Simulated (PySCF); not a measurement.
Gas-phase reaction: ClF ⇌ Cl + F

Method: PySCF energies plus ideal-gas RRHO corrections (1 bar). Table values come from the NASA 1993 polynomials. † marks an energy on the PBE0/def2-TZVP geometry and frequencies; other levels use their own. CCSD(T) freezes the core. 6-31G* has spherical d functions here. Open shells (unrestricted): Cl (multiplicity 2, electronic degeneracy 6), F (multiplicity 2, electronic degeneracy 6); the rest are closed-shell singlets. Spin-orbit splitting is ignored; it lowers the true energy and changes the entropy of Cl, F. B3LYP is the form with VWN-RPA correlation. CCSD(T) isn't extrapolated to the basis-set limit; its ΔH°(298 K) is 190.1 kJ in def2-SVP and 234.4 kJ in def2-TZVPP. The harmonic model lacks anharmonicity and excited electronic states, which grow with temperature; levels with a mode under 35 cm⁻¹ are left out. The table's entry may be an old estimate for ClF (not checked at source).

log10 K (1 bar standard state):

```json
[
 {"T (K)": "600", "table": "-16.2", "B3LYP/6-31G*": "-14.8", "CCSD(T)/def2-SVP†": "-10.7", "M06-2X/def2-TZVP†": "-16.4"},
 {"T (K)": "800", "table": "-10.6", "B3LYP/6-31G*": "-9.6", "CCSD(T)/def2-SVP†": "-6.5", "M06-2X/def2-TZVP†": "-10.7"},
 {"T (K)": "1000", "table": "-7.3", "B3LYP/6-31G*": "-6.4", "CCSD(T)/def2-SVP†": "-3.9", "M06-2X/def2-TZVP†": "-7.4"},
 {"T (K)": "1200", "table": "-5.1", "B3LYP/6-31G*": "-4.3", "CCSD(T)/def2-SVP†": "-2.2", "M06-2X/def2-TZVP†": "-5.1"},
 {"T (K)": "2500", "table": "0.8", "B3LYP/6-31G*": "1.2", "CCSD(T)/def2-SVP†": "2.3", "M06-2X/def2-TZVP†": "0.9"}
]
```
Ten kJ in ΔG° is worth 0.87 decades in K at 600 K and 0.21 at 2500 K.
